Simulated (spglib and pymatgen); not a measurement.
Space group P6₃/mmc (No. 194); a = b = 5.3767 Å, c = 8.4684 Å, α = β = 90.00°, γ = 120.00°

```
atom  site  symmetry       x       y       z
----  ----  --------  ------  ------  ------
Lu      4f       3m.  0.3333  0.6667  0.0574
Al      6h       mm2  0.3269  0.1634  0.2500
Co      2a      -3m.  0.0000  0.0000  0.0000
```

**Question.** Decompose the zone-centre vibrations into irreducible representations and say which are IR or Raman active.

**Answer.** Point group 6/mmm, 12 atoms in the primitive cell, 36 modes. Γ = 2A1g + A2g + 2B1g + 2E1g + 3E2g + 3A2u + B1u + 3B2u + 4E1u + 3E2u. Acoustic: A2u + E1u. IR active: 2A2u + 3E1u. Raman active: 2A1g + 2E1g + 3E2g. Silent: A2g + 2B1g + B1u + 3B2u + 3E2u. (Labels as in phonopy's character tables, standard setting.)

**Question.** State what symmetry allows for the dielectric, piezoelectric and elastic tensors.

**Answer.** 
- Point group: 6/mmm
- Centre of inversion: yes
- Chiral (Sohncke) group: no
- Spontaneous polarisation: forbidden
- Dielectric tensor: 2 independent; non-zero ε11, ε22, ε33
- Piezoelectric tensor: all zero
- Elastic tensor: 5 independent; non-zero C11, C12, C13, C22, C23, C33, C44, C55, C66

(Cartesian frame: a along x, b in the xy plane; Voigt indices.)

The structure is the DFT-relaxed one (GGA, GGA+U or r2SCAN) of Materials Project entry mp-16490. (spglib and pymatgen; tolerance 0.01 Å.)
